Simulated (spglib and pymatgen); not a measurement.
The cell below is in an arbitrary setting: basis, origin, orientation and order of atoms are not standard.

```xyz
36
Lattice="16.5982 -5.2087 -5.2723 -1.0579 -5.5193 2.1223 5.8568 0.2696 -13.1644" Properties=species:S:1:pos:R:3 pbc="T T T"
Cl     0.6098    -2.4637    -0.1974
Cl    12.6697    -5.1036    -8.8781
Cl     9.1250    -2.9615    -4.2346
Cl    12.4134    -3.0305   -11.7333
Cl    12.3420    -3.9711    -5.2565
Cl    13.4836    -6.8679   -12.2266
Cl    15.8809    -4.1691   -13.1018
Cl     6.3953    -3.1347    -6.8851
Cl     7.4135    -4.8203    -2.0179
Cl     4.2672    -4.8166    -4.2694
Cl    15.8641    -4.8548    -6.7160
Cl     9.2857    -2.1297   -10.6239
Cl    10.8849    -7.3534    -6.5050
Cl    13.6860    -6.7886    -4.0103
Cl    19.7534    -8.8354   -14.2182
Cl    17.7822    -8.9056    -8.5176
Cl    14.5956    -8.0577    -7.5502
Cl     2.3497    -0.7637    -2.4730
Cl    19.1017    -5.1798   -14.1249
Cl     9.5229    -4.0354    -7.9944
Cl     6.1389    -1.0615    -9.7402
Cl     5.5383    -1.6145    -3.4361
Cl    10.6022    -5.6711    -2.9809
Cl     2.9277    -1.9960    -5.5165
Cl    16.5668    -7.9875   -13.2508
Cl     7.6665    -6.3434    -5.4827
Cl    16.3052    -6.1940    -9.7658
Cl    10.0843    -5.3410   -11.0134
Cl     3.8269    -3.4732    -1.2193
Cl     6.8659    -4.3310    -9.9911
Nb    15.2169    -3.3615   -15.1817
Nb    11.2291    -3.6552    -9.8888
Nb     3.5917    -2.8036    -3.4367
Nb    16.5410    -6.8672    -7.5499
Nb    18.8659    -4.5066   -16.3407
Nb     7.5795    -2.5099    -8.7295
```

**Question.** Reduce this cell to its standard setting and name the space group.

**Answer.** Monoclinic, point group 2/m, Pearson symbol mS72; the primitive cell holds 36 atoms. Sites, in one of the equivalent choices of origin:

Space group C2/m (No. 12); a = 18.9641 Å, b = 18.1777 Å, c = 6.0071 Å, α = 90.00°, β = 90.47°, γ = 90.00°

```csv
atom,site,symmetry,x,y,z
Nb,8j,1,0.3333,0.1099,0.5226
Nb,4g,2,0.0000,0.1099,0.0000
Cl,8j,1,0.0678,0.4030,0.2485
Cl,8j,1,0.3881,0.1889,0.2849
Cl,8j,1,0.0546,0.1890,0.2401
Cl,8j,1,0.0991,0.0970,0.7773
Cl,4i,m,0.0503,0.0000,0.2209
Cl,4i,m,0.2170,0.5000,0.2598
Cl,8j,1,0.2215,0.3111,0.2399
Cl,8j,1,0.2343,0.0969,0.2941
Cl,4i,m,0.3838,0.0000,0.3054
```

Structure: Materials Project mp-23307, relaxed with DFT. (spglib and pymatgen; tolerance 0.01 Å.)
